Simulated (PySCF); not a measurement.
C4H5BO2, SMILES C=CB1OC=CO1. Atoms are numbered in the order given.

```xyz
12

C     -0.3661     2.6817     0.0000
C      0.5856     1.7390     0.0000
B      0.2423     0.2260     0.0000
O     -1.0417    -0.2996     0.0000
C     -0.8831    -1.6649     0.0000
C      0.4229    -1.9667     0.0000
O      1.1641    -0.8084     0.0000
H     -1.4288     2.4125     0.0000
H     -0.1307     3.7523     0.0000
H      1.6387     2.0452     0.0000
H     -1.7733    -2.2911     0.0000
H      0.9484    -2.9198     0.0000
```

Geometry: ωB97X-D3(BJ)/def2-SVP. This is a generated structure with no PubChem entry under its InChIKey; it may be hypothetical. The values are those of a single conformer.

Vertical ionisation energy (IE) and electron affinity (EA) in eV. Rows of orbital energies are one-electron estimates. Where ΔSCF, EOM or ADC give a negative EA the extra electron is unbound and the value depends on the basis.

```
level                                        IE    EA
-----------------------------------------  ----  ----
−ε(HOMO), −ε(LUMO), HF/def2-TZVP (PySCF)      …     …
−ε(HOMO), −ε(LUMO), PBE/def2-TZVP (PySCF)  5.66  1.87
```

**Question.** What belongs in the gaps? (An estimate is asked for; the answer gives what the named calculation found.)

**Answer.** 
- −ε(HOMO), −ε(LUMO), HF/def2-TZVP (PySCF), IE: 9.11
- −ε(HOMO), −ε(LUMO), HF/def2-TZVP (PySCF), EA: -2.79
